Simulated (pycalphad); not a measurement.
# Freezing of Y-Cu alloys with rising Cu

All values are pycalphad results on the COST 507 light-alloy database (1999) (1 atm), not direct measurements. These are 1990s assessments: newer ones move some temperatures and phases. Phase fractions are per mole of atoms.

Scheil-Gulliver runs (no diffusion in the solid, steps of 4 K) beside full equilibrium.

| alloy | liquidus (°C) | Scheil, half solid (°C) | Scheil, 80 % solid (°C) | Scheil, invariant end (°C) | liquid left at that end | equilibrium solidus (°C) |
|---|---|---|---|---|---|---|
| Y-3.684Cu (wt.%) | 1444 | 1396 | 1184 | 797 | 0.14 | 797 |
| Y-7.471Cu (wt.%) | 1396 | 1283 | at the invariant end | 797 | 0.29 | 797 |
| Y-15.4Cu (wt.%) | 1283 | at the invariant end | at the invariant end | 797 | 0.57 | 797 |
| Y-32.82Cu (wt.%) | 880 | at the invariant end | at the invariant end | 797 | 0.64 | 797 |
